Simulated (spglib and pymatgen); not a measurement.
**Tm$_{3}$Mn$_{3}$Ga$_{2}$Si structure problem**

```yaml
crystal:
  lattice:
    - [7.02742, 0.00000, 0.00000]
    - [-3.51371, 6.08592, 0.00000]
    - [0.00000, 0.00000, 3.86241]
  atoms:
    - { symbol: Tm, position: [0.40457, 0.40457, 0.50000] }
    - { symbol: Tm, position: [0.00000, 0.59543, 0.50000] }
    - { symbol: Tm, position: [0.59543, 0.00000, 0.50000] }
    - { symbol: Mn, position: [0.22142, 0.00000, 0.00000] }
    - { symbol: Mn, position: [0.77858, 0.77858, 0.00000] }
    - { symbol: Mn, position: [0.00000, 0.22142, 0.00000] }
    - { symbol: Ga, position: [0.66667, 0.33333, 0.00000] }
    - { symbol: Ga, position: [0.33333, 0.66667, 0.00000] }
    - { symbol: Si, position: [0.00000, 0.00000, 0.50000] }
```

Q: Determine the space group and list the independent atoms.

A: Hexagonal, point group -6m2, Pearson symbol hP9; the primitive cell holds 9 atoms. Sites, in one of the equivalent choices of origin:

Space group P-62m (No. 189); a = 7.027 Å, b = 7.027 Å, c = 3.862 Å, α = 90.00°, β = 90.00°, γ = 120.00°

| atom | site | symmetry | x | y | z |
|---|---|---|---|---|---|
| Tm | 3g | m2m | 0.4046 | 0.4046 | 0.5000 |
| Mn | 3f | m2m | 0.0000 | 0.2214 | 0.0000 |
| Ga | 2c | -6.. | 0.3333 | 0.6667 | 0.0000 |
| Si | 1b | -62m | 0.0000 | 0.0000 | 0.5000 |

The structure is the DFT-relaxed one (GGA, GGA+U or r2SCAN) of Materials Project entry mp-570450. Worked out with spglib and pymatgen to 0.01 Å.
